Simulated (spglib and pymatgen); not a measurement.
An unreduced description of a crystal follows.

```
CELL_PARAMETERS angstrom
      3.68982     2.07737     5.12284
     -1.08655    -7.74318    -2.36676
      4.16028     4.69180    -2.67458
ATOMIC_POSITIONS crystal
  Ni 0.78563 0.35810 0.71320
  S  0.82354 0.64267 0.16465
  S  0.23708 0.56289 0.75111
  S  0.24170 0.56738 0.25713
  S  0.75129 0.06597 0.74754
  S  0.33418 0.15331 0.67529
  S  0.32956 0.14882 0.16927
  S  0.81997 0.65023 0.67886
  S  0.74772 0.07353 0.26175
  Ti 0.04543 0.10142 0.45340
  Ti 0.04221 0.11468 0.96978
  Ti 0.52905 0.60152 0.45662
  Ti 0.52583 0.61478 0.97300
```

What is the symmetry of this crystal? Give space group, standard cell and sites.

Monoclinic, point group 2/m, Pearson symbol mS26; the primitive cell holds 13 atoms. Sites, in one of the equivalent choices of origin:

Space group C2/m (No. 12); a = 11.4015 Å, b = 6.8338 Å, c = 8.1694 Å, α = γ = 90.00°, β = 133.77°

| atom | site | symmetry | x | y | z |
|---|---|---|---|---|---|
| Ti | 4h | 2 | 0.5000 | 0.2434 | 0.5000 |
| Ti | 4i | m | 0.2598 | 0.0000 | 0.0031 |
| Ni | 2a | 2/m | 0.0000 | 0.0000 | 0.0000 |
| S | 4i | m | 0.0343 | 0.0000 | 0.3265 |
| S | 4i | m | 0.0439 | 0.5000 | 0.3347 |
| S | 8j | 1 | 0.2068 | 0.2447 | 0.1669 |

Structure: Materials Project mp-1104366, relaxed with DFT. Analysis: spglib and pymatgen, 0.01 Å.
